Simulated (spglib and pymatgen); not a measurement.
TlPdPb: orthorhombic, a = 5.9542 Å, b = 9.4631 Å, c = 9.8783 Å, α = 90.00°, β = 90.00°, γ = 90.00°.

Task: Give the spacings of the planes (3 -2 1) and (-1 0 1) and the angle between them.

Result: d(3 -2 1) = 1.800 Å, d(-1 0 1) = 5.099 Å, angle between normals 133.0°; both lie in the zone [-1 -2 -1].

Task: Compute d for (323) and (0 -1 3) and their interplanar angle.

Result: d(323) = 1.600 Å, d(0 -1 3) = 3.110 Å, angle between normals 69.7°; both lie in the zone [3 -3 -1].

Task: Compute d for (3 -2 -1) and (331) and their interplanar angle.

Result: d(3 -2 -1) = 1.800 Å, d(331) = 1.656 Å, angle between normals 58.2°; both lie in the zone [1 -6 15].

Structure: Materials Project mp-1216566, relaxed with DFT. Analysis: spglib and pymatgen, 0.01 Å.
